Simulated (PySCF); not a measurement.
C2HO3, SMILES O=[C]C(=O)O, multiplicity 2.

Geometry optimised at B3LYP-D3(BJ)/def2-SVP. A frequency run showed that this geometry is not a minimum. The isomer is the one that the SMILES or the coordinates give; other isomers of the formula were not compared. One conformer was computed; it need not be the lowest.

Computed with B3LYP-D3(BJ)/def2-SVP run with PySCF.

Harmonic, unscaled wavenumbers; measured fundamentals usually lie a few per cent lower.

| mode | ν (cm⁻¹) | IR (km/mol) | moving atoms (share of kinetic energy) |
|---|---|---|---|
| 1 | 334i | 0.4 | C 80 %, O 20 % |
| 2 | 196 | 4.6 | O 83 %, C 15 % |
| 3 | 373 | 85.4 | H 88 % |
| 4 | 497 | 23.3 | O 77 %, C 13 %, H 10 % |
| 5 | 555 | 51.7 | C 69 %, O 25 % |
| 6 | 650 | 11.6 | C 74 %, O 25 % |
| 7 | 835 | 13.4 | O 67 %, C 20 %, H 13 % |
| 8 | 1139 | 364.3 | H 42 %, O 41 %, C 17 % |
| 9 | 1379 | 125.9 | C 56 %, H 30 %, O 15 % |
| 10 | 1694 | 257.1 | C 61 %, O 37 % |
| 11 | 2195 | 162.3 | C 70 %, O 30 % |
| 12 | 3765 | 144.8 | H 94 % |
